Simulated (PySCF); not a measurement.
Gas-phase reaction: GaCl2NH2 = GaCl2 + NH2

Computed with PySCF (xtb for GFN2) and rigid-rotor harmonic-oscillator thermochemistry at 1 bar. † marks an energy on the PBE0/def2-TZVP geometry and frequencies; other levels use their own. MP2 freezes the core. Open shells (unrestricted): GaCl2 (multiplicity 2), NH2 (multiplicity 2); the rest are closed-shell singlets. GFN2 has no spin-polarisation term. Ga: all electrons, no relativistic terms. GaCl2NH2, GaCl2: computed as isolated molecules; such fragments, hydroxides, amides, oligomers or adducts are transient or little studied in the gas. MP2 isn't extrapolated to the basis-set limit; its ΔH°(298 K) is 390.5 kJ in def2-SVP and 399.3 kJ in def2-TZVPP. The harmonic model lacks anharmonicity and excited electronic states, which grow with temperature; levels with a mode under 35 cm⁻¹ are left out. Soft modes under 120 cm⁻¹ make the harmonic entropy rough for GaCl2NH2, GaCl2. Warning, point group unlike the PBE0 one: GaCl2NH2 (GFN2-xTB).

ΔH° and ΔS° at 298 K: GFN2-xTB 414 kJ, 152 J/K; HF/def2-TZVP† 252 kJ, 149 J/K; M06-2X/def2-TZVP† 374 kJ, 149 J/K; MP2/def2-TZVPP† 399 kJ, 149 J/K.

Problem. With the heat capacities included, give log10 K (1 bar) at 500, 1200, 1400, 1600, 1800 K from GFN2-xTB, HF/def2-TZVP†, M06-2X/def2-TZVP†, MP2/def2-TZVPP†.

Solution. 
```csv
T (K),GFN2-xTB,HF/def2-TZVP†,M06-2X/def2-TZVP†,MP2/def2-TZVPP†
500,-35.4,-18.6,-31.4,-34.0
1200,-10.4,-3.5,-8.8,-9.9
1400,-7.9,-2.0,-6.6,-7.5
1600,-6.1,-0.9,-4.9,-5.7
1800,-4.6,-0.1,-3.6,-4.3
```
